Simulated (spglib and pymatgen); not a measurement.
## Tm2Fe2Si2C structure problem

```
Tm2Fe2Si2C
1.0
    5.23493    -1.94533     0.00000
    5.23493     1.94533     0.00000
   -4.21382     0.00000     5.13438
Tm Fe Si C
2 2 2 1
Direct
  0.44097   0.44097   0.70762
  0.55903   0.55903   0.29238
  0.79755   0.79755   0.90216
  0.20245   0.20245   0.09784
  0.84110   0.84110   0.28912
  0.15890   0.15890   0.71088
  0.00000   0.00000   0.00000
```

### Question
Compute the reciprocal basis b1, b2, b3 (a_i·b_j = 2π δ_ij).

### Answer
rows in 1/Å:
```
 0.6001  -1.6149   0.4925
 0.6001   1.6149   0.4925
 0.0000   0.0000   1.2237
```

Zone volume 2.372 Å⁻³.

### Question
Reduce the Γ-centred 9×9×7 Monkhorst–Pack mesh by symmetry and time reversal: how many points are left?

### Answer
160 of 567.

Structure: Materials Project mp-9211, relaxed with DFT. Analysis: spglib and pymatgen, 0.01 Å.
